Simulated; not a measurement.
DFT, PBE, plane waves, the program's default PAW files: ZnS (from the phase in space group 156, mp-557058) (S12Zn12), 24 atoms. Basis and mesh were picked for this test and aren't claimed converged.

```
Item                                                        Value
------------------------------  ---------------------------------
cell                            3.83, 3.83, 38.85 Å; 90, 90, 120°
task                                                 single point
k mesh                                                      6×6×1
hamiltonian.xc                                                pbe
kind of files                                                 paw
scf.occupations.method                                fermi_dirac
scf.occupations.width                                     0.05 eV
output.forces                                                true
binding of workers (--pin)                                    off
k-point pools (--kpoint-pools)                                  1
memory maximum (--max-ram)                                   8GiB
accuracy                                         medium (default)
basis.precision                                    auto (default)
basis.xc_grid                                         2 (default)
scf.eigensolver.kind                               auto (default)
scf.mixing.algorithm                               auto (default)
scf.mixing.preconditioner                          auto (default)
scf.convergence.dr2_threshold               4.94026e-07 (default)
scf.lower_state_search                            light (default)
k-points after symmetry                                         7
bands at the start                                            132
electrons                                                     216
plane waves at Γ                                             9645
cutoff (eV)                                                   420
FFT grid                                                27×27×270
symmetry operations                                             6
```

One run each. The counts of a restarted run leave out the earlier run.

All on 4 threads. Base settings, kept where nothing else is said: earlier_run = none (default) (scf.initial_density.chi_scale, scf.initial_density.normalization, checkpoint.read, checkpoint.density_extrapolation, kpoints.initial_grid not set). The settings tried:
- checkpoint.read = first.ck, earlier_run = first_atom_moved_ang=0 orbitals_saved=false kpoints.mp_grid.grid=3×3×1
- checkpoint.read = first.ck, earlier_run = first_atom_moved_ang=0.1 orbitals_saved=false, checkpoint.density_extrapolation = follow_atoms
- checkpoint.read = first.ck, earlier_run = first_atom_moved_ang=0 orbitals_saved=true scf.convergence.dr2_threshold=0.001
- scf.initial_density.chi_scale = 0, scf.initial_density.normalization = cell
- checkpoint.read = first.ck, earlier_run = first_atom_moved_ang=0.3 orbitals_saved=false
- kpoints.initial_grid = auto
- scf.initial_density.chi_scale = 0.1
- checkpoint.read = first.ck, earlier_run = first_atom_moved_ang=0 orbitals_saved=false hamiltonian.xc=lda
- checkpoint.read = first.ck, earlier_run = first_atom_moved_ang=0.1 orbitals_saved=false, checkpoint.density_extrapolation = none
- checkpoint.read = first.ck, earlier_run = first_atom_moved_ang=0.03 orbitals_saved=true, checkpoint.density_extrapolation = none
- checkpoint.read = first.ck, earlier_run = first_atom_moved_ang=0 orbitals_saved=false scf.convergence.dr2_threshold=0.001
- checkpoint.read = first.ck, earlier_run = first_atom_moved_ang=0.03 orbitals_saved=false
- the base settings
- checkpoint.read = first.ck, earlier_run = first_atom_moved_ang=0.1 orbitals_saved=false

Question: Which settings need the fewest SCF iterations (all cycles of the run, searches included), which the most, and do any fail to converge?

Answer: Fewest SCF iterations (all cycles of the run, searches included), with those close behind: checkpoint.read = first.ck, earlier_run = first_atom_moved_ang=0.03 orbitals_saved=false (7); checkpoint.read = first.ck, earlier_run = first_atom_moved_ang=0.1 orbitals_saved=false (9); checkpoint.read = first.ck, earlier_run = first_atom_moved_ang=0.1 orbitals_saved=false, checkpoint.density_extrapolation = follow_atoms (9); checkpoint.read = first.ck, earlier_run = first_atom_moved_ang=0 orbitals_saved=false scf.convergence.dr2_threshold=0.001 (9); checkpoint.read = first.ck, earlier_run = first_atom_moved_ang=0 orbitals_saved=true scf.convergence.dr2_threshold=0.001 (9); checkpoint.read = first.ck, earlier_run = first_atom_moved_ang=0.3 orbitals_saved=false (10). Most among those that reach the base run's result: scf.initial_density.chi_scale = 0.1 (48). All converged.

```csv
setting,"SCF iterations (all cycles of the run, searches included)",applications of H to a band,end
"checkpoint.read = first.ck, earlier_run = first_atom_moved_ang=0.03 orbitals_saved=false",7,17219,converged
"checkpoint.read = first.ck, earlier_run = first_atom_moved_ang=0.1 orbitals_saved=false",9,19628,converged
"checkpoint.read = first.ck, earlier_run = first_atom_moved_ang=0.1 orbitals_saved=false, checkpoint.density_extrapolation = follow_atoms",9,19628,converged
"checkpoint.read = first.ck, earlier_run = first_atom_moved_ang=0 orbitals_saved=false scf.convergence.dr2_threshold=0.001",9,17524,converged
"checkpoint.read = first.ck, earlier_run = first_atom_moved_ang=0 orbitals_saved=true scf.convergence.dr2_threshold=0.001",9,13642,converged
"checkpoint.read = first.ck, earlier_run = first_atom_moved_ang=0.3 orbitals_saved=false",10,22282,converged
"checkpoint.read = first.ck, earlier_run = first_atom_moved_ang=0 orbitals_saved=false kpoints.mp_grid.grid=3×3×1",13,22654,converged
the base settings,14,19874,converged
"checkpoint.read = first.ck, earlier_run = first_atom_moved_ang=0 orbitals_saved=false hamiltonian.xc=lda",14,25676,converged
"checkpoint.read = first.ck, earlier_run = first_atom_moved_ang=0.03 orbitals_saved=true, checkpoint.density_extrapolation = none",19,26232,converged
"checkpoint.read = first.ck, earlier_run = first_atom_moved_ang=0.1 orbitals_saved=false, checkpoint.density_extrapolation = none",20,29144,converged
kpoints.initial_grid = auto,27,30814,converged
"scf.initial_density.chi_scale = 0, scf.initial_density.normalization = cell",35,44300,converged
scf.initial_density.chi_scale = 0.1,48,57334,converged
```

Keys are those of the program.
